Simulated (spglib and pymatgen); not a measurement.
Space group P-42₁m (No. 113); a = 10.2221 Å, b = 10.2221 Å, c = 5.3082 Å, α = 90.00°, β = 90.00°, γ = 90.00°

```json
[
 {"atom": "Ta", "site": "2c", "symmetry": "2.mm", "x": "0.0000", "y": "0.5000", "z": "0.2425"},
 {"atom": "Ta", "site": "8f", "symmetry": "1", "x": "0.0677", "y": "0.2390", "z": "0.2432"},
 {"atom": "Ta", "site": "8f", "symmetry": "1", "x": "0.0346", "y": "0.1282", "z": "0.7433"},
 {"atom": "Ta", "site": "4e", "symmetry": "..m", "x": "0.6050", "y": "0.1050", "z": "0.2594"},
 {"atom": "Ta", "site": "4e", "symmetry": "..m", "x": "0.3190", "y": "0.1810", "z": "0.0022"},
 {"atom": "Ta", "site": "4e", "symmetry": "..m", "x": "0.3189", "y": "0.1811", "z": "0.5008"}
]
```

The cell is strained by +3 % along [001]; perpendicular directions and fractional coordinates are kept.

**Question.** Which space group has the crystal after this change?

**Answer.** Tetragonal, point group -42m (order 8, from 8), Pearson symbol tP30. Sites in one of the equivalent settings:

Space group P-42₁m (No. 113); a = b = 10.2221 Å, c = 5.4674 Å, α = β = γ = 90.00°

```json
[
 {"atom": "Ta", "site": "2c", "symmetry": "2.mm", "x": "0.0000", "y": "0.5000", "z": "0.2425"},
 {"atom": "Ta", "site": "8f", "symmetry": "1", "x": "0.0677", "y": "0.2390", "z": "0.2432"},
 {"atom": "Ta", "site": "8f", "symmetry": "1", "x": "0.0346", "y": "0.1282", "z": "0.7433"},
 {"atom": "Ta", "site": "4e", "symmetry": "..m", "x": "0.6050", "y": "0.1050", "z": "0.2594"},
 {"atom": "Ta", "site": "4e", "symmetry": "..m", "x": "0.3190", "y": "0.1810", "z": "0.0022"},
 {"atom": "Ta", "site": "4e", "symmetry": "..m", "x": "0.3189", "y": "0.1811", "z": "0.5008"}
]
```

The structure is the DFT-relaxed one (GGA, GGA+U or r2SCAN) of Materials Project entry mp-42. (spglib and pymatgen; tolerance 0.01 Å.)
